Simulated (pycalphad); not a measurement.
CALPHAD calculation (pycalphad, COST 507 light-alloy database (1999)), 1 atm. These are 1990s assessments: newer ones move some temperatures and phases. Amounts are mole fractions of atoms. Kinetics are ignored, which matters at the lower temperatures.

### Question
Give the equilibrium state of Nb-16.78Ti (at.%) at 227 °C.

### Answer
BCC_A2, fraction 0.840, with 0.97 Ti at.%; HCP_A3, fraction 0.160, with 99.86 Ti at.%.

BCC_A2 is bcc; HCP_A3 is hcp.
